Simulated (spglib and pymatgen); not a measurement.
**Sc3Co in Pnma**

Space group Pnma (No. 62); a = 12.9887 Å, b = 8.5595 Å, c = 5.8443 Å, α = β = γ = 90.00°

| atom | site | symmetry | x | y | z |
|---|---|---|---|---|---|
| Sc | 4c | .m. | 0.1457 | 0.2500 | 0.0503 |
| Sc | 4c | .m. | 0.3930 | 0.2500 | 0.2889 |
| Sc | 8d | 1 | 0.2123 | 0.0679 | 0.5974 |
| Sc | 8d | 1 | 0.0364 | 0.5653 | 0.2564 |
| Co | 4c | .m. | 0.0598 | 0.2500 | 0.4477 |
| Co | 4c | .m. | 0.1805 | 0.7500 | 0.3808 |

All Sc atoms are moved by 0.15 Å along [110], the rest is kept.

### Question
Give the symmetry of the changed crystal and its independent sites.

### Answer
Monoclinic, point group m (order 2, from 8), Pearson symbol mP32. (No energy is implied.) Sites in one of the equivalent settings:

Space group Pc (No. 7); a = 8.5595 Å, b = 5.8443 Å, c = 12.9887 Å, α = 90.00°, β = 90.00°, γ = 90.00°

```json
[
 {"atom": "Sc", "site": "2a", "symmetry": "1", "x": "0.2404", "y": "0.6997", "z": "0.1361"},
 {"atom": "Sc", "site": "2a", "symmetry": "1", "x": "0.7404", "y": "0.1997", "z": "0.3446"},
 {"atom": "Sc", "site": "2a", "symmetry": "1", "x": "0.2404", "y": "0.4611", "z": "0.3833"},
 {"atom": "Sc", "site": "2a", "symmetry": "1", "x": "0.7404", "y": "0.0389", "z": "0.5974"},
 {"atom": "Sc", "site": "2a", "symmetry": "1", "x": "0.0582", "y": "0.1526", "z": "0.2026"},
 {"atom": "Sc", "site": "2a", "symmetry": "1", "x": "0.9225", "y": "0.6526", "z": "0.2781"},
 {"atom": "Sc", "site": "2a", "symmetry": "1", "x": "0.4225", "y": "0.1526", "z": "0.2026"},
 {"atom": "Sc", "site": "2a", "symmetry": "1", "x": "0.5582", "y": "0.6526", "z": "0.2781"},
 {"atom": "Sc", "site": "2a", "symmetry": "1", "x": "0.0557", "y": "0.0064", "z": "0.9540"},
 {"atom": "Sc", "site": "2a", "symmetry": "1", "x": "0.9250", "y": "0.4936", "z": "0.0267"},
 {"atom": "Sc", "site": "2a", "symmetry": "1", "x": "0.4250", "y": "0.0064", "z": "0.9540"},
 {"atom": "Sc", "site": "2a", "symmetry": "1", "x": "0.5557", "y": "0.4936", "z": "0.0267"},
 {"atom": "Co", "site": "2a", "symmetry": "1", "x": "0.2500", "y": "0.3023", "z": "0.0598"},
 {"atom": "Co", "site": "2a", "symmetry": "1", "x": "0.7500", "y": "0.1977", "z": "0.9402"},
 {"atom": "Co", "site": "2a", "symmetry": "1", "x": "0.2500", "y": "0.1308", "z": "0.8195"},
 {"atom": "Co", "site": "2a", "symmetry": "1", "x": "0.7500", "y": "0.3692", "z": "0.1805"}
]
```

Structure: Materials Project mp-27162, relaxed with DFT. Analysis: spglib and pymatgen, 0.01 Å.
